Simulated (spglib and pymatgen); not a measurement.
```yaml
crystal:
  lattice:
    - [3.85937, 0.00000, 0.00000]
    - [-1.92968, 3.34231, 0.00000]
    - [0.00000, 0.00000, 5.97241]
  atoms:
    - { symbol: Mn, position: [0.00000, 0.00000, 0.00000] }
    - { symbol: Mn, position: [0.00000, 0.00000, 0.50000] }
    - { symbol: Se, position: [0.66667, 0.33333, 0.25000] }
    - { symbol: Se, position: [0.33333, 0.66667, 0.75000] }
```

Task: Give the reciprocal lattice vectors (with 2π) and the volume of the Brillouin zone.

Result: rows in 1/Å:
```
1.6280  0.9399  0.0000
0.0000  1.8799  0.0000
0.0000  0.0000  1.0520
```

Zone volume 3.220 Å⁻³.

Task: Reduce the Γ-centred 10×10×6 Monkhorst–Pack mesh by symmetry and time reversal: how many points are left?

Result: 56 of 600.

Structure: Materials Project mp-10204, relaxed with DFT. (spglib and pymatgen; tolerance 0.01 Å.)
